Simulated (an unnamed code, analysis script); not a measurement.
Records of electronic-structure calculations.

```json
{"subject": "Energy of spin spirals in a zigzag Re chain, bond 2.395 Å", "lattice_ang": [[12.0, 0.0, 0.0], [0.0, 12.0, 0.0], [0.0, 0.0, 2.874]], "atoms": [["Re", 0.4202, 0.5, 0.0], ["Re", 0.5798, 0.5, 0.5]], "method": "LDA, PAW set soft_1 (files made for PBE); spin spirals by the generalised Bloch theorem, no spin–orbit coupling (and 2 further levels or steps)", "program": "unnamed code and analysis script 1", "settings_of_one_run": "cutoff 420 eV, 1×1×36 k-mesh, Fermi-Dirac occupations, smearing width 0.1 eV, cone angle 20 °, directions locked on, wavevectors 9, starting moments 0.57 0.57 μB", "notes": "The program’s warnings: symmetry auto disabled. No spin model is given, since this treatment keeps to cells with one magnetic atom. States with other phases between the sublattices can lie lower than any point of this path. The cell was taken as built, with atoms unrelaxed. In doubt: the program’s search for lower states was switched off, so a lower magnetic state than those reached may exist.", "results": {"lowest_point_of_the_path": "q = 0", "highest_point": "5.01 meV a magnetic atom"}}
```

Wall times in the study that this comes from, which may hold more runs than are used here (unnamed code, Re, 2 atoms, cutoff 420 eV), on shared hosts:

| run | level | k-mesh | hardware | runs | wall time |
| --- | --- | --- | --- | --- | --- |
| SCF | LDA, spin-polarised | 1×1×10 | 4 threads of Arm Neoverse V2 | 1 | 3.9 s |
| SCF, from a saved state | LDA, spin-polarised | 1×1×37 | 4 threads of Arm Neoverse V2 | 1 | 4.2 s |
| SCF, from a saved state | LDA, spin spiral | 1×1×36 | 2 threads of Arm Neoverse V2 | 9 | 82 s to 3.8 min each |

Each time is that of one step. Some steps read the files of earlier runs, which need not all be listed here.

[Logs and program files are shortened in this print: banners, set-up blocks, solver, clock and traceback lines can be left out without a mark of their own.]

[Logs are printed without paths, hosts, clocks, repeated set-up lines and the standing remarks that a program may print on its own settings, such as how far it seeks lower states.]

[Hosts, paths, dates, database ids (printed as entryN), source tags and the programs' standing remarks are cut or masked in the printed files.]
